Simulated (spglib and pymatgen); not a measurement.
## K₂TcH₉ structure problem

A powder of K2TcH9 is hexagonal.

Simulated powder pattern, Fe Kα, λ = 1.93735 Å (kinematic, ideal powder, no thermal factors, no anomalous dispersion; the 18 strongest lines at most, above 1 %, up to 2θ = 90°):

```csv
2θ (°),I/Imax (%)
23.53,61
24.37,52
31.18,51
34.13,100
36.29,17
41.02,29
41.35,49
41.87,57
47.82,15
48.12,12
55.90,10
59.66,34
65.04,12
65.28,14
65.66,30
70.31,12
75.30,10
80.06,17
```

Assign Miller indices and find the cell.

Centring P, a = 9.503 Å, b = 9.503 Å, c = 5.530 Å, α = 90.00°, β = 90.00°, γ = 120.00°. Lines: 23.53° (1 1 -2 0), 24.37° (1 0 -1 1), 31.18° (1 1 -2 1), 34.13° (2 0 -2 1), 36.29° (2 1 -3 0), 41.02° (0002), 41.35° (3 0 -3 0), 41.87° (2 1 -3 1), 47.82° (1 1 -2 2), 48.12° (2 2 -4 0), 55.90° (2 1 -3 2), 59.66° (3 0 -3 2), 65.04° (2 2 -4 2), 65.28° (4 1 -5 0), 65.66° (3 2 -5 1), 70.31° (2 0 -2 3), 75.30° (2 1 -3 3), 80.06° (4 1 -5 2). The structure behind the pattern has space group P-62m (No. 189); the lines alone need not fix it.

Coordinates from mp-1211633 of the Materials Project (computed, not measured). Analysis: spglib and pymatgen, 0.01 Å.
